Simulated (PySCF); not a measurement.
ZrOBr, SMILES [O]=[Zr][Br] (connectivity only; charge and spin as stated), neutral, multiplicity 2.

Geometry: PBE0-D3(BJ)/def2-TZVP. The multiplicity is an assumed one; other spin states were not compared. The def2 effective core potentials stand for the cores of Zr; spin–orbit coupling is left out.

Level of theory: TDA-CAM-B3LYP/def2-SVPD (PySCF).

Vertical excitations. Isolated molecule, no solvent.

Computed UV-visible absorptions:
```csv
state,energy (eV),λ (nm),f,main pairs
root 1,0.58,2149,0.005,α HOMO→LUMO+1 89 %
root 2,0.78,1583,0.016,α HOMO→LUMO 95 %
root 3,2.19,565,0.042,"α HOMO→LUMO+2 76 %, α HOMO→LUMO+6 16 %"
root 4,2.88,431,0.034,α HOMO→LUMO+3 84 %
root 5,3.79,327,0.050,"α HOMO→LUMO+4 45 %, α HOMO→LUMO+5 27 %, α HOMO→LUMO+8 13 %, α HOMO→LUMO+3 7 %"
root 6,4.25,291,0.217,"α HOMO→LUMO+6 74 %, α HOMO→LUMO+2 13 %"
root 7,4.38,283,0.003,"α HOMO−1→LUMO 7 %, β HOMO→LUMO 82 %"
root 8,4.47,277,0.000,α HOMO−1→LUMO+1 80 %
root 9,4.54,273,0.006,"α HOMO−1→LUMO 78 %, β HOMO→LUMO 7 %"
root 10,4.79,259,0.000,β HOMO→LUMO+1 80 %
```
Unrestricted roots are not spin-pure.
